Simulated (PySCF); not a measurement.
trifluoroiodomethane (CF3I), SMILES FC(F)(I)F.

Geometry optimised at r2SCAN-D4/def2-SVP. The def2 effective core potentials stand for the cores of I; spin–orbit coupling is left out.

Two levels are set side by side: PBE/def2-TZVP (PySCF) and r2SCAN/def2-TZVP (PySCF). Same geometry, gas phase. Differences are taken from unrounded values.

| quantity | r2SCAN | PBE | PBE minus r2SCAN |
|---|---|---|---|
| orbital gap (eV) | 4.59 | 4.15 | -0.44 |
| highest occupied level (eV) | -7.30 | -6.97 | 0.33 |
| lowest empty level (eV) | -2.71 | -2.83 | -0.12 |
| dipole moment (D) | 0.44 | 0.43 | -0.01 |
| mean polarisability (bohr³) | 44.7 | 46.0 | 1.3 |

Rough cost on one machine, each run with all the roots and properties that it gave: r2SCAN against PBE about 3 times.
